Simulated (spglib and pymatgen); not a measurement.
PdF2: tetragonal, a = 4.9760 Å, b = 4.9760 Å, c = 3.4282 Å, α = 90.00°, β = 90.00°, γ = 90.00°.

Task: Compute d for (032) and (301) and their interplanar angle.

Result: d(032) = 1.192 Å, d(301) = 1.493 Å, angle between normals 72.4°; both lie in the zone [1 2 -3].

Task: Compute d for (2 -2 3) and (1 2 -2) and their interplanar angle.

Result: d(2 -2 3) = 0.958 Å, d(1 2 -2) = 1.358 Å, angle between normals 140.3°; both lie in the zone [-2 7 6].

Task: Give the spacings of the planes (012) and (-2 3 0) and the angle between them.

Result: d(012) = 1.621 Å, d(-2 3 0) = 1.380 Å, angle between normals 74.3°; both lie in the zone [-3 -2 1].

Coordinates from mp-1058 of the Materials Project (computed, not measured). Analysis: spglib and pymatgen, 0.01 Å.
